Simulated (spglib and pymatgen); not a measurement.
# CsK₂: one structure

```yaml
crystal:
  lattice:
    - [9.11240, 0.00000, 0.00000]
    - [-4.55620, 7.89157, 0.00000]
    - [0.00000, 0.00000, 15.45397]
  atoms:
    - { symbol: K, position: [0.16819, 0.33639, 0.75000] }
    - { symbol: K, position: [0.83181, 0.66361, 0.25000] }
    - { symbol: K, position: [0.83181, 0.16819, 0.25000] }
    - { symbol: K, position: [0.16819, 0.83181, 0.75000] }
    - { symbol: K, position: [0.66361, 0.83181, 0.75000] }
    - { symbol: K, position: [0.33639, 0.16819, 0.25000] }
    - { symbol: K, position: [0.00000, 0.00000, 0.00000] }
    - { symbol: K, position: [0.00000, 0.00000, 0.50000] }
    - { symbol: Cs, position: [0.33333, 0.66667, 0.43864] }
    - { symbol: Cs, position: [0.66667, 0.33333, 0.56136] }
    - { symbol: Cs, position: [0.66667, 0.33333, 0.93864] }
    - { symbol: Cs, position: [0.33333, 0.66667, 0.06136] }
```

Problem. Convert this structure to an XYZ file.

Solution. 
```xyz
12
Lattice="9.1124 0.0000 0.0000 -4.5562 7.8916 0.0000 0.0000 0.0000 15.4540" Properties=species:S:1:pos:R:3 pbc="T T T"
K      0.0000     2.6546    11.5905
K      4.5562     5.2369     3.8635
K      6.8134     1.3273     3.8635
K     -2.2572     6.5643    11.5905
K      2.2572     6.5643    11.5905
K      2.2990     1.3273     3.8635
K      0.0000     0.0000     0.0000
K      0.0000     0.0000     7.7270
Cs     0.0000     5.2610     6.7787
Cs     4.5562     2.6305     8.6752
Cs     4.5562     2.6305    14.5057
Cs     0.0000     5.2610     0.9483
```

Structure: Materials Project mp-30577, relaxed with DFT. Worked out with spglib and pymatgen to 0.01 Å.
